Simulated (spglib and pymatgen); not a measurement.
Space group I4mm (No. 107); a = b = 4.176 Å, c = 9.784 Å, α = β = γ = 90.00°

```csv
atom,site,symmetry,x,y,z
Y,2a,4mm,0.0000,0.0000,0.9983
Si,2a,4mm,0.0000,0.0000,0.4143
Si,4b,2mm.,0.0000,0.5000,0.2647
Ir,2a,4mm,0.0000,0.0000,0.6520
```

In the conventional cell, repeated periodically, the Ir atom at (0.0000, 0.0000, 0.6520) of the first cell is removed; no atom relaxes.

Q: What space group results, and how do the sites split?

A: Tetragonal, point group 4mm (order 8, from 8), Pearson symbol tP9. (No energy is implied.) Sites in one of the equivalent settings:

Space group P4mm (No. 99); a = b = 4.176 Å, c = 9.784 Å, α = β = γ = 90.00°

```csv
atom,site,symmetry,x,y,z
Y,1b,4mm,0.5000,0.5000,0.4983
Si,1a,4mm,0.0000,0.0000,0.4143
Si,2c,2mm.,0.0000,0.5000,0.2647
Ir,1b,4mm,0.5000,0.5000,0.1520
Y,1a,4mm,0.0000,0.0000,0.9983
Si,1b,4mm,0.5000,0.5000,0.9143
Si,2c,2mm.,0.0000,0.5000,0.7647
```

Coordinates from mp-1068587 of the Materials Project (computed, not measured). (spglib and pymatgen; tolerance 0.01 Å.)
